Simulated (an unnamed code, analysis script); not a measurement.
# Integrating the holding field of MnGa

Runs at fixed total moment give both an energy and the field that holds the moment. Check by hand that one is the integral of the other for MnGa, and predict a withheld energy.

Method: LDA, PAW set soft_1 (files made for PBE), in the unnamed code.

## (1) The structure

It takes space group P-6m2 (No. 187, hexagonal). Conventional cell: a = 2.747 Å, b = 2.747 Å, c = 4.119 Å, α = 90.00°, β = 90.00°, γ = 120.00°. Nearest to Mn lie 6 Ga at 2.60 Å and 6 Mn at 2.75 Å. Nearest to Ga lie 6 Mn at 2.60 Å and 6 Ga at 2.75 Å. Farther neighbours are not listed.

The cell comes from the Materials Project, a database of computed structures, and the real compound, where it exists, may take another one.

## (2) One of the runs

File input.yaml:

```yaml
crystal:
  lattice:
    - [2.7474042958, 0.0, 0.0]
    - [-1.3737021479, 2.3793219146, 0.0]
    - [0.0, 0.0, 4.118838]
  atoms:
    - { symbol: Mn, position: [0.0, 0.0, 0.0], spin: 0.227 }
    - { symbol: Ga, position: [0.33333333, 0.66666667, 0.5] }
magnetization:
  spin_polarized: true
  initial_magnetization: 0.227
  spin_locking: { lock_magnetization: hard }
kpoints:
  mp_grid: { grid: [16, 16, 9] }
hamiltonian:
  xc: lda
  pseudopotentials: { kind: paw, paw: { folder: soft_1 }, xc_functional: pbe }
scf:
  occupations: { method: fermi_dirac, width: 0.05 }
  max_iter: 120
  convergence: { dr2_threshold: 1.0e-08 }
  lower_state_search: "off"
basis:
  ecutwfc: 420.0
```

On the command line:

```bash
$ dft run input.yaml --threads 1 --pin off --max-ram 2560MiB --backend cpu --events-out ev --progress --plain --runs-dir out
```

Numbers of over 12 decimals in the logs are rounded to 6 here.

Output:

```text
Engine: dft, aarch64-unknown-linux-gnu
Pseudopotentials: kind: paw
Pseudopotential: Mn, paw, valence charge 15, recommended cutoff 420 eV (normal), soft_1/Mn.paw
Pseudopotential: Ga, paw, valence charge 13, recommended cutoff 420 eV (normal), soft_1/Ga.paw
Functional definition: SPW92
  exchange = slater_x
  correlation = pw_c
Crystal: 2 atoms, lattice volume = 26.925 Å³
[...]
E_nonlocal   = 367.942196
  E_hartree    = 1509.075405
  E_xc         = -172.844772
  E_vxc        = -197.471156  (∫ρ·V_xc dr)
  E_paw        = -3182.353435  (= ΣΔE_a)
  E_vpaw       = -755.689466  (= ΣTr[D̂ρ^β])
  E_aug_tail   = -0.000176  (compensation charges beyond the density's cutoff)
  E_ewald      = -3430.946769
  E_core_change = 2.112435  (= ΣΔE_core)
  E_smearing   = -0.028434  (= −TS)
  E_closure    = -0.000000  (closes the sum)
  Σ components = -7548.018584   (vs F -7548.018584, Δ=0.00e0)
[key lines of the parts left out:]
SCF converged after 11 iterations
Magnetization: 0.2270 μB (14.1135 up, 13.8865 down)
Free energy (F): -7548.018584 eV
Fermi energy:    14.539968 (↑ 14.487054, ↓ 14.592881) eV
```

It took 14 s on 1 thread of Arm Neoverse V2, shared host; peak memory 0.44 GiB.

## (3) The table

The runs differ in the fixed total moment M alone. Energies count from a run without spin. The field is B = (E_F↑ − E_F↓)/2μB.

| M (μB a cell) | E (meV a cell) | B (T) |
| --- | --- | --- |
| 0.227 | -6.06 | -914 |
| 0.455 | -23.79 | -1761 |
| 0.682 | -52.02 | -2511 |
| 0.909 | -88.67 | -3003 |
| 1.136 | -128.06 | -2819 |
| 1.364 | -159.85 | -2051 |
| 1.591 | ? | -1042 |
| 1.818 | -184.76 | 431 |
| 2.045 | -173.01 | 1261 |
| 2.273 | -151.54 | 2094 |
| 2.5 | -118.16 | 2946 |

Wanted: E at M = 1.591 μB.

## (4) The relation

Moving δN electrons from the down to the up channel costs (E_F↑ − E_F↓) δN and raises M by 2 μB δN, so dE/dM = (E_F↑ − E_F↓)/2μB = B, and one tesla is 0.05788 meV per μB. Between neighbours the trapezoid rule gives ΔE ≈ ½ (B₁ + B₂) ΔM × 0.05788:

| from M | to M | ΔE by the rule (meV) | ΔE of the runs (meV) |
| --- | --- | --- | --- |
| 0.227 | 0.455 | -17.65 | -17.73 |
| 0.455 | 0.682 | -28.07 | -28.23 |
| 0.682 | 0.909 | -36.23 | -36.66 |
| 0.909 | 1.136 | -38.25 | -39.39 |
| 1.136 | 1.364 | -32.13 | -31.78 |
| 1.364 | 1.591 | -20.32 | ? |
| 1.591 | 1.818 | -4.01 | ? |
| 1.818 | 2.045 | 11.11 | 11.75 |
| 2.045 | 2.273 | 22.14 | 21.47 |
| 2.273 | 2.5 | 33.12 | 33.38 |

So E(1.591) ≈ -159.85 + ½ × (-2051 + -1042) × 0.227 × 0.05788 = -180.2 meV.

## (5) Where the field vanishes

B changes sign from negative to positive between 1.591 and 1.818 μB, a minimum of E. Linear interpolation puts B = 0 at M = 1.591 + 1042 × 0.227 / 1472 = 1.75 μB.

## (6) Outcome

- predicted energy: -180 meV
- computed energy: -181 meV
- moment at B = 0, by hand and by a free run: 1.75 and 1.74 μB

The rule predicts -180.2 meV, and the run gave -181.3 meV; the trapezoid rule takes B as linear between the points. A free run settled at 1.74 μB, against 1.75 μB by hand. Only parallel starts were used; spin–orbit coupling and spin fluctuations are left out. Energies are free energies at a smearing of 0.05 eV, and with partly filled levels differences shift, at times strongly, as the smearing goes to zero. In doubt: the program's search for lower states was switched off, so a lower magnetic state than those reached may exist.

[Logs and program files are shortened in this print: banners, set-up blocks, solver, clock and traceback lines can be left out without a mark of their own.]

[Logs are printed without paths, hosts, clocks, repeated set-up lines and the standing remarks that a program may print on its own settings, such as how far it seeks lower states.]

[Hosts, paths, dates, database ids (printed as entryN), source tags and the programs' standing remarks are cut or masked in the printed files.]
